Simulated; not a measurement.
# La_i (4-fold void) in BaLa2S4 (I-42d): charge-transition levels and formation energies

Charge states of La_i (4-fold void) in BaLa2S4 (I-42d), set against the band edges. Model: a cell of 56 host atoms with 1 La put in.

Main program and level: unnamed code; place-levels on PBEsol runs: charge-transition levels and formation energies with image-charge correction and potential alignment at the atomic sites.

### 1. The structure

The cell holds 57 atoms: 8 Ba, 17 La and 32 S. Cell: a = 12.447 Å, b = 12.447 Å, c = 12.477 Å, α = 59.9°, β = 59.9°, γ = 60.2°. It derives from BaLa2S4 (space group I-42d). Nearest the centre at fractional (0.632, 0.753, 0.474): La57 at 0.00 Å, S54 at 2.43 Å, Ba8 at 2.43 Å, S31 at 2.43 Å, S52 at 2.43 Å, S39 at 2.71 Å, La11 at 2.76 Å, La19 at 2.78 Å.

Screening for the image-charge correction: ε∞ = (7.76, 7.76, 7.54), ε0 = (20.97, 20.97, 18.13), from a response run on this crystal (DFPT, PBEsol) at that run's own cell.

The cell's shortest repeat is 12.4 Å.

### 2. Charge states

Levels follow from differences of total energies between charge states, each relaxed by itself.

Each atom starts 0.05 Å or so off its site in a random direction. Forces are taken at one point at (¼, ¼, ¼). The cell holds 1 electron fewer than the neutral one, with a uniform background that keeps it neutral on the whole.

The sampling was tested on the host first: at the k-points planned (1x1x1 shifted 0.25 0.25 0.25) its energy lies 0.005 eV an atom from the dense-mesh value, under the bound of 0.02 eV set for this test; that bounds the host's error, not the defect's.

One of the inputs; charge, spin and start change from state to state.

Input file qp1.relax/input.yaml:

```yaml
crystal:
  lattice:
    - [0.0, 8.82241619, 8.7801378]
    - [8.82241619, 0.0, 8.7801378]
    - [8.82241619, 8.82241619, 0.0]
  atoms:
    - { symbol: Ba, position: [0.125, 0.625, 0.375] }
    - { symbol: Ba, position: [0.375, 0.875, 0.625] }
[... 5 atom lines left out ...]
    - { symbol: Ba, position: [0.75, 0.75, 0.25] }
[... 2 atom lines left out ...]
    - { symbol: La, position: [0.62368137, 0.50131863, 0.62631863] }
[... 1 atom line left out ...]
    - { symbol: La, position: [-0.00131863, 0.37631863, 0.37368137] }
    - { symbol: La, position: [0.24868137, 0.62631863, 0.62368137] }
[... 1 atom line left out ...]
    - { symbol: La, position: [0.74868137, 0.12631863, 0.12368137] }
[... 1 atom line left out ...]
    - { symbol: La, position: [0.50131863, 0.62368137, 0.24868137] }
    - { symbol: La, position: [0.75131863, 0.87368137, 0.49868137] }
[... 2 atom lines left out ...]
    - { symbol: La, position: [0.37631863, -0.00131863, 0.25131863] }
[... 1 atom line left out ...]
    - { symbol: La, position: [0.87631863, 0.49868137, 0.75131863] }
[... 1 atom line left out ...]
    - { symbol: S, position: [0.48611748, 0.07415068, 0.59321553] }
[... 4 atom lines left out ...]
    - { symbol: S, position: [0.57415068, 0.98611748, 0.34651631] }
[... 3 atom lines left out ...]
    - { symbol: S, position: [0.71821553, 0.47151631, 0.36111748] }
[... 3 atom lines left out ...]
    - { symbol: S, position: [0.61111748, 0.69915068, 0.72151631] }
[... 4 atom lines left out ...]
    - { symbol: S, position: [0.94915068, 0.86111748, 0.21821553] }
[... 1 atom line left out ...]
    - { symbol: S, position: [0.34321553, 0.59651631, 0.82415068] }
    - { symbol: S, position: [0.59321553, 0.84651631, 0.07415068] }
[... 4 atom lines left out ...]
    - { symbol: S, position: [0.84651631, 0.59321553, 0.48611748] }
[... 1 atom line left out ...]
    - { symbol: S, position: [0.47151631, 0.71821553, 0.44915068] }
[... 2 atom lines left out ...]
    - { symbol: La, position: [0.632083, 0.75298, 0.473742] }
  host:
    repeats: [1, 1, 1]
    atoms:
      - { symbol: Ba, position: [0.125, 0.625, 0.375] }
      - { symbol: Ba, position: [0.375, 0.875, 0.625] }
      # ... 54 more atoms of the perfect host
total_charge: 1
basis:
  ecutwfc: 420
  xc_grid: 2
hamiltonian:
  xc: pbesol
kpoints:
  mp_grid: { grid: [1, 1, 1], shift: [0.25, 0.25, 0.25] }
scf:
  occupations: { method: fixed }
  max_iter: 80
output:
  forces: true
  charged_corrections:
    epsilon: [7.76, 7.76, 7.54]
    static_epsilon: [20.97, 20.97, 18.13]
    defect_position: [0.632083, 0.75298, 0.473742]
relax:
  f_tol: 0.02
  max_steps: 80
  random_displacement: { amplitude: 0.05, seed: 6003 }
checkpoint:
  write: "../qp1.relax.run"
  compress: false
  write_wavefunctions: true
  write_every: 100000
```

Launch:

```bash
$ dft run input.yaml --threads 4 --pin off --max-ram 14131MiB --backend cpu --events-out ev --progress --plain --runs-dir out
```

The relaxed structure is kept and the sampling changed to a 2×2×2 shifted mesh.

The run of this state that the levels use, under PBEsol:

Input file qp1.point/input.yaml:

```yaml
crystal:
  checkpoint: "../qp1.relax.run"
  host: checkpoint
total_charge: 1
basis:
  ecutwfc: 420
  xc_grid: 2
hamiltonian:
  xc: pbesol
kpoints:
  mp_grid: { grid: [2, 2, 2], shift: [0.5, 0.5, 0.5] }
scf:
  occupations: { method: fermi_dirac, width: 0.01 }
  max_iter: 80
output:
  forces: true
  eigenvalues: true
  charged_corrections:
    epsilon: [7.76, 7.76, 7.54]
    static_epsilon: [20.97, 20.97, 18.13]
    defect_position: [0.632083, 0.75298, 0.473742]
  eigenstates: { localisation: true }
  populations: true
  band_densities: [{ bands: [v1, v1] }, { bands: [c1, c1] }]
  write_density: true
  write_potential: true
  volumetric_format: npy
checkpoint:
  read: "../qp1.relax.run"
  write: "../qp1.point.run"
  compress: false
  write_wavefunctions: false
  write_every: 100000
```

Launch:

```bash
$ dft run input.yaml --threads 4 --pin off --max-ram 14131MiB --backend cpu --events-out ev --progress --plain --runs-dir out
```

Relaxations under PBEsol at one point at (¼, ¼, ¼); times on 4 threads of Intel Xeon Platinum 8488C (Sapphire Rapids), shared host:

```csv
charge,moment (μB),occupations,outcome,steps,largest displacement against the far atoms (Å),time
0,1,fixed,converged,10,0.39,6.2 min
+1,0,fixed,converged,7,0.32,90 s
+2,1,fixed,converged,6,0.37,2.9 min
+3,0,fixed,converged,8,0.48,1.8 min
+1,2,fixed,converged,10,0.42,4.9 min
```

Single points under PBEsol at a 2×2×2 shifted mesh; times on 4 threads of Intel Xeon Platinum 8488C (Sapphire Rapids), shared host:

```csv
charge,moment (μB),occupations,outcome,time
0,1,fermi-dirac,converged,5.8 min
+1,0,fermi-dirac,converged,1.9 min
+2,1,fermi-dirac,converged,4.2 min
+3,0,fermi-dirac,converged,99 s
+1,2,fermi-dirac,converged,3.9 min
```

Distances (Å) from La57 to the nearest atoms after relaxation with PBEsol:

```csv
charge,moment (μB),1.,2.,3.,4.,5.,6.
0,1,S 2.62,S 2.66,S 2.71,S 2.72,La 2.89,Ba 3.01
+1,0,S 2.66,S 2.66,S 2.66,S 2.67,La 2.98,La 2.99
+1,2,S 2.61,S 2.64,S 2.70,S 2.71,La 2.96,Ba 3.04
+2,1,S 2.64,S 2.64,S 2.65,S 2.65,Ba 3.04,Ba 3.05
+3,0,S 2.61,S 2.62,S 2.62,S 2.63,Ba 3.08,Ba 3.09
```

### 3. place-levels, PBEsol

A charged cell interacts with its images and the background, and its potential has another zero than the host's. place-levels removes the first by a point-charge model, screened by the static dielectric constant since the ions have relaxed around the charge, and the second by comparing potentials at atoms far from the defect.

The host is a run of the defect-free crystal in the same cutoffs, grids and k-points, so that basis and sampling errors cancel in part in the differences. Its band edges come from a run of the primitive cell that searches the zone for them. Chemical potentials are energies per atom of La (dhcp), run with the same functional and cutoff.

Input file levels.point.yaml:

```yaml
host:
  run: host.point.run
  levels_from: { run: edges.point.run }
states: [q0_M1.point.run, qp1.point.run, qp2_M1.point.run, qp3.point.run, qp1_M2.point.run]
geometry_from:
  q0_M1.point.run: q0_M1.relax.run
  qp1.point.run: qp1.relax.run
  qp2_M1.point.run: qp2_M1.relax.run
  qp3.point.run: qp3.relax.run
  qp1_M2.point.run: qp1_M2.relax.run
  host.point.run: host.relax.run
chemical_potentials:
  La:
    energy: -6161.276904
    dataset: "<sha256 of the dataset>"
epsilon: [7.76, 7.76, 7.54]
static_epsilon: [20.97, 20.97, 18.13]
vertical:
  - { from: qp1.point.run, to: qp1.point_neutral.run }
  - { from: qp2_M1.point.run, to: qp2_M1.point_neutral.run }
  - { from: qp3.point.run, to: qp3.point_neutral.run }
  - { from: qp1_M2.point.run, to: qp1_M2.point_neutral.run }
```

Launch:

```bash
$ dft place-levels levels.point.yaml -- --threads 4 --pin off --max-ram 14131MiB
```

It took 0.6 s on 4 threads of Intel Xeon Platinum 8488C (Sapphire Rapids), shared host.

Planned after this: effect of the sampling.

**Question.** What will these runs give for the gap of the host, level (plus 3/plus 2) and level (plus 2/plus 1)?

Of the charges placed (0, +1, +2 and +3), the lowest changes at 1.01 eV (+3/+2), 1.29 eV (+2/+1) and 1.74 eV (+1/0) above the valence top, in a gap of 1.92 eV. (+2/+1) and (+1/0) lie nearer to a band edge than the share of the finite-size correction in them (0.67 and 0.49 eV), and that correction holds for a localised charge alone. Charges above +3 and below 0 were not placed, so these runs say nothing of levels that involve them.

| Property | Result |
| --- | --- |
| gap of the host | 1.92 eV (PBEsol) |
| level (plus 3/plus 2) | 1.01 eV above the valence top |
| level (plus 2/plus 1) | 1.29 eV above the valence top |
| level (plus 1/0) | 1.74 eV above the valence top |
| lowest of the charges placed, just above the valence top (0.02 eV) | +3 |
| lowest of the charges placed, just below the conduction bottom (0.02 eV) | 0 |
| lowest formation energy at mid-gap of the charges run, elemental references | 3.18 eV |

States placed: +3 at 0 μB; +2 at 1 μB; +1 at 0 μB and 2 μB; 0 at 1 μB. Other spin states or structures, where not listed, weren't placed. Corrections reach 2.0 eV, so the cell is small for these charges and their levels are rough. Going from one point at (¼, ¼, ¼) to a 2×2×2 shifted mesh moves the levels that carry no band-filling term by up to 0.09 eV and formation energies against the elements by up to 0.22 eV. Keep in mind: PBEsol makes the gap too small and tends to spread out bound carriers; spin–orbit coupling, which can matter with heavy atoms, is left out; force components of up to 0.21 eV/Å remain in a run at the final settings.

[Logs are printed without paths, hosts, clocks, repeated set-up lines and the standing remarks that a program may print on its own settings, such as how far it seeks lower states.]

[Hosts, paths, dates, database ids (printed as entryN), source tags and the programs' standing remarks are cut or masked in the printed files.]

[Where a table of states has a column of steps, it counts the stored structures, which are thinned; the runs took as many ionic steps or more.]

[A defect's name tells the site on which it was built; relaxed atoms can leave that site.]

[For some hosts the program warned that the k-mesh of the response run may be too coarse for force constants and the static dielectric constant; such warnings are not shown here.]
